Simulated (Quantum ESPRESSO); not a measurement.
**Input and output of a self-consistent single point for CdO (Fm-3m, 2 atoms in the cell) (Quantum ESPRESSO)**

Method: PBE, SSSP 1.1.2 efficiency (PBE) pseudopotentials (plane waves; Quantum ESPRESSO).

The input file:

```fortran
&CONTROL
    calculation = 'scf'
    prefix = 'pwscf'
    outdir = './tmp'
    pseudo_dir = './'
    verbosity = 'high'
    tprnfor = .true.
    tstress = .true.
/
&SYSTEM
    ibrav = 2
    A = 4.696020000
    nat = 2
    ntyp = 2
    ecutwfc = 55
    ecutrho = 440
    occupations = 'smearing'
    smearing = 'gauss'
    degauss = 0.0073499
/
&ELECTRONS
    conv_thr = 1.0d-9
/
ATOMIC_SPECIES
Cd   112.4140  Cd.pbe-dn-rrkjus_psl.0.3.1.UPF
O     15.9990  O.pbe-n-kjpaw_psl.0.1.UPF
ATOMIC_POSITIONS {angstrom}
Cd    0.000000000    0.000000000    0.000000000
O    -2.348010000    2.348010000    2.348010000
K_POINTS {automatic}
10 10 10  0 0 0
```

The program printed (abridged):

```
     file Cd.pbe-dn-rrkjus_psl.0.3.1.UPF: wavefunction(s)  4D renormalized
     file O.pbe-n-kjpaw_psl.0.1.UPF: wavefunction(s)  2P renormalized
     G-vector sticks info
     --------------------
     sticks:   dense  smooth     PW     G-vecs:    dense   smooth      PW
     Sum        1189     595    187                27317     9577    1687

     bravais-lattice index     =            2
     lattice parameter (alat)  =       8.8742  a.u.
     unit-cell volume          =     174.7135 (a.u.)^3
     number of atoms/cell      =            2
     number of atomic types    =            2
     number of electrons       =        18.00
     number of Kohn-Sham states=           13
     kinetic-energy cutoff     =      55.0000  Ry
     charge density cutoff     =     440.0000  Ry
     scf convergence threshold =      1.0E-09
     mixing beta               =       0.7000
     number of iterations used =            8  plain     mixing
     Exchange-correlation= SLA  PW   PBX  PBC
                           (   1   4   3   4   0   0   0)

     crystal axes: (cart. coord. in units of alat)
               a(1) = (  -0.500000   0.000000   0.500000 )
               a(2) = (   0.000000   0.500000   0.500000 )
               a(3) = (  -0.500000   0.500000   0.000000 )

     reciprocal axes: (cart. coord. in units 2 pi/alat)
               b(1) = ( -1.000000 -1.000000  1.000000 )
               b(2) = (  1.000000  1.000000  1.000000 )
               b(3) = ( -1.000000  1.000000 -1.000000 )

     ./Cd.pbe-dn-rrkjus_psl.0.3.1.UPF
     Pseudo is Ultrasoft + core correction, Zval = 12.0
     Using radial grid of 1239 points,  6 beta functions with:
     Q(r) pseudized with 0 coefficients

     ./O.pbe-n-kjpaw_psl.0.1.UPF
     Pseudo is Projector augmented-wave + core cor, Zval =  6.0
     Shape of augmentation charge: BESSEL
     Using radial grid of 1095 points,  4 beta functions with:
     Q(r) pseudized with 0 coefficients

     atomic species   valence    mass     pseudopotential
     Cd               12.00   112.41400     Cd( 1.00)
     O                 6.00    15.99900     O ( 1.00)

     48 Sym. Ops., with inversion, found

     point group O_h (m-3m)
     there are 10 classes
   Cartesian axes

     site n.     atom                  positions (alat units)
         1        Cd     tau(   1) = (   0.0000000   0.0000000   0.0000000  )
         2        O      tau(   2) = (  -0.5000000   0.5000000   0.5000000  )

   Crystallographic axes

     site n.     atom                  positions (cryst. coord.)
         1        Cd     tau(   1) = (  0.0000000  0.0000000  0.0000000  )
         2        O      tau(   2) = (  0.5000000  0.5000000  0.5000000  )

     number of k points=    47  Gaussian smearing, width (Ry)=  0.0073
                       cart. coord. in units 2pi/alat
        k(    1) = (   0.0000000   0.0000000   0.0000000), wk =   0.0020000
        k(    2) = (  -0.1000000   0.1000000  -0.1000000), wk =   0.0160000
        k(    3) = (  -0.2000000   0.2000000  -0.2000000), wk =   0.0160000
   [... 44 lines left out ...]

     Dense  grid:    27317 G-vectors     FFT dimensions: (  45,  45,  45)

     Smooth grid:     9577 G-vectors     FFT dimensions: (  30,  30,  30)

     Initial potential from superposition of free atoms

     starting charge      17.9951, renormalised to      18.0000

     Self-consistent Calculation

     iteration #  1     ecut=    55.00 Ry     beta= 0.70
     Davidson diagonalization with overlap

---- Real-time Memory Report at c_bands before calling an iterative solver
           136 MiB given to the printing process from OS
            37 MiB allocation reported by mallinfo(arena+hblkhd)
------------------
     ethr =  1.00E-02,  avg # of iterations =  3.5

     total energy              =    -163.73225117 Ry
     estimated scf accuracy    <       0.35368791 Ry

     iteration #  2     ecut=    55.00 Ry     beta= 0.70
     Davidson diagonalization with overlap

---- Real-time Memory Report at c_bands before calling an iterative solver
           163 MiB given to the printing process from OS
            61 MiB allocation reported by mallinfo(arena+hblkhd)
------------------
     ethr =  1.96E-03,  avg # of iterations =  2.2

     total energy              =    -163.79338592 Ry
     estimated scf accuracy    <       0.61066015 Ry

     iteration #  3     ecut=    55.00 Ry     beta= 0.70
     Davidson diagonalization with overlap

---- Real-time Memory Report at c_bands before calling an iterative solver
           163 MiB given to the printing process from OS
            61 MiB allocation reported by mallinfo(arena+hblkhd)
------------------
     ethr =  1.96E-03,  avg # of iterations =  2.0

     total energy              =    -163.91123339 Ry
     estimated scf accuracy    <       0.00821167 Ry

   [... 5 blocks of this kind left out ...]

     iteration #  9     ecut=    55.00 Ry     beta= 0.70
     Davidson diagonalization with overlap

---- Real-time Memory Report at c_bands before calling an iterative solver
           166 MiB given to the printing process from OS
            63 MiB allocation reported by mallinfo(arena+hblkhd)
------------------
     ethr =  5.41E-11,  avg # of iterations =  5.0

     total energy              =    -163.91355871 Ry
     estimated scf accuracy    <          4.8E-09 Ry

     iteration # 10     ecut=    55.00 Ry     beta= 0.70
     Davidson diagonalization with overlap

---- Real-time Memory Report at c_bands before calling an iterative solver
           166 MiB given to the printing process from OS
            63 MiB allocation reported by mallinfo(arena+hblkhd)
------------------
     ethr =  2.68E-11,  avg # of iterations =  2.0

     End of self-consistent calculation

          k = 0.0000 0.0000 0.0000 (  1243 PWs)   bands (ev):

    -7.5329   3.2743   3.2743   3.2743   3.5863   3.5863   8.4917   8.4917
     8.4917   9.4250  24.6034  26.9642  26.9643

     occupation numbers
     1.0000   1.0000   1.0000   1.0000   1.0000   1.0000   1.0000   1.0000
     1.0000   1.0000   0.0000   0.0000   0.0000

          k =-0.1000 0.1000-0.1000 (  1224 PWs)   bands (ev):

    -7.4644   3.2312   3.2905   3.2905   3.5155   3.5155   7.6159   8.6375
     8.6375  10.4504  23.4644  26.0898  26.0898

     occupation numbers
     1.0000   1.0000   1.0000   1.0000   1.0000   1.0000   1.0000   1.0000
     1.0000   0.0000   0.0000   0.0000   0.0000

   [... 45 blocks of this kind left out ...]

     the Fermi energy is    10.0000 ev

!    total energy              =    -163.91355871 Ry
     estimated scf accuracy    <          6.3E-10 Ry
     smearing contrib. (-TS)   =      -0.00002355 Ry
     internal energy E=F+TS    =    -163.91353515 Ry

     The total energy is F=E-TS. E is the sum of the following terms:
     one-electron contribution =     -24.25253006 Ry
     hartree contribution      =      30.97858857 Ry
     xc contribution           =     -50.43272268 Ry
     ewald contribution        =    -110.68013230 Ry
     one-center paw contrib.   =      -9.52673868 Ry
      -> PAW hartree energy AE =      25.64582379 Ry
      -> PAW hartree energy PS =     -25.52987136 Ry
      -> PAW xc energy AE      =     -16.59635037 Ry
      -> PAW xc energy PS      =       6.95365927 Ry
      -> total E_H with PAW    =      31.09454099 Ry
      -> total E_XC with PAW   =     -60.07541378 Ry

     convergence has been achieved in  10 iterations

     Forces acting on atoms (cartesian axes, Ry/au):

     atom    1 type  1   force =     0.00000000    0.00000000    0.00000000
     atom    2 type  2   force =     0.00000000    0.00000000   -0.00000000

     Total force =     0.000000     Total SCF correction =     0.000000

          total   stress  (Ry/bohr**3)                   (kbar)     P=       65.30
   0.00044387   0.00000000   0.00000000           65.30        0.00        0.00
   0.00000000   0.00044387  -0.00000000            0.00       65.30       -0.00
   0.00000000  -0.00000000   0.00044387            0.00       -0.00       65.30

   JOB DONE.
```

The run converged in 10 iterations.

The starting cell comes from a database of computed structures (which also holds hypothetical and non-ambient phases and stackings), without a prior relaxation at this level. Its lattice was rescaled by a random factor within 2.5 % of one. With a pressure of about 7 GPa the cell is away from its equilibrium volume at this level. The run gives no clean gap (levels at the Fermi energy touch, overlap or are partly filled at this smearing), which alone does not show that the compound is a metal.
